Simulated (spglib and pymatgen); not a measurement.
Sc2FeB2RuRh4: a form to analyse

A powder of Sc2FeB2RuRh4 is tetragonal.

Simulated powder pattern, Fe Kα, λ = 1.93735 Å (kinematic, ideal powder, no thermal factors, no anomalous dispersion; the 18 strongest lines at most, above 1 %, up to 2θ = 90°):

```json
[
 {"2θ (°)": "26.73", "I/Imax (%)": "17"},
 {"2θ (°)": "37.25", "I/Imax (%)": "48"},
 {"2θ (°)": "38.17", "I/Imax (%)": "14"},
 {"2θ (°)": "43.77", "I/Imax (%)": "37"},
 {"2θ (°)": "46.44", "I/Imax (%)": "49"},
 {"2θ (°)": "48.86", "I/Imax (%)": "14"},
 {"2θ (°)": "50.46", "I/Imax (%)": "75"},
 {"2θ (°)": "51.32", "I/Imax (%)": "30"},
 {"2θ (°)": "52.03", "I/Imax (%)": "11"},
 {"2θ (°)": "54.40", "I/Imax (%)": "100"},
 {"2θ (°)": "55.08", "I/Imax (%)": "45"},
 {"2θ (°)": "58.80", "I/Imax (%)": "45"},
 {"2θ (°)": "64.37", "I/Imax (%)": "24"},
 {"2θ (°)": "68.38", "I/Imax (%)": "12"},
 {"2θ (°)": "79.40", "I/Imax (%)": "20"},
 {"2θ (°)": "81.67", "I/Imax (%)": "10"},
 {"2θ (°)": "87.82", "I/Imax (%)": "11"},
 {"2θ (°)": "88.49", "I/Imax (%)": "10"}
]
```

Task: What lattice and cell parameters give these lines?

Result: Centring P, a = 9.369 Å, b = 9.369 Å, c = 3.033 Å, α = 90.00°, β = 90.00°, γ = 90.00°. Lines: 26.73° (210), 37.25° (001), 38.17° (310), 43.77° (320), 46.44° (211), 48.86° (400), 50.46° (410), 51.32° (221), 52.03° (330), 54.40° (311), 55.08° (420), 58.80° (321), 64.37° (411), 68.38° (421), 79.40° (002), 81.67° (620), 87.82° (630), 88.49° (601). The structure behind the pattern has space group P4/mbm (No. 127); the lines alone need not fix it.

Structure: Materials Project mp-1219428, relaxed with DFT. (spglib and pymatgen; tolerance 0.01 Å.)
